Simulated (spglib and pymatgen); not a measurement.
Space group P2₁/c (No. 14); a = 5.4833 Å, b = 10.1204 Å, c = 7.5893 Å, α = 90.00°, β = 109.76°, γ = 90.00°

| atom | site | symmetry | x | y | z |
|---|---|---|---|---|---|
| Ca | 4e | 1 | 0.5311 | 0.0204 | 0.2549 |
| Fe | 4e | 1 | 0.8924 | 0.2541 | 0.0992 |
| F | 4e | 1 | 0.6025 | 0.3800 | 0.0554 |
| F | 4e | 1 | 0.6396 | 0.1132 | 0.0017 |
| F | 4e | 1 | 0.1124 | 0.3982 | 0.1930 |
| F | 4e | 1 | 0.1700 | 0.1386 | 0.1340 |
| F | 4e | 1 | 0.1535 | 0.6991 | 0.1634 |

Primitive lattice vectors (Å):
```
 5.4833   0.0000   0.0000
 0.0000  10.1204   0.0000
-2.5658   0.0000   7.1425
```

Task: Compute the reciprocal basis b1, b2, b3 (a_i·b_j = 2π δ_ij).

Result: rows in 1/Å:
```
1.1459  0.0000  0.4116
0.0000  0.6208  0.0000
0.0000  0.0000  0.8797
```

Zone volume 0.6258 Å⁻³.

Task: Reduce the Γ-centred 9×5×6 Monkhorst–Pack mesh by symmetry and time reversal: how many points are left?

Result: 84 of 270.

Structure: Materials Project mp-542232, relaxed with DFT. By spglib and pymatgen, symprec 0.01 Å.
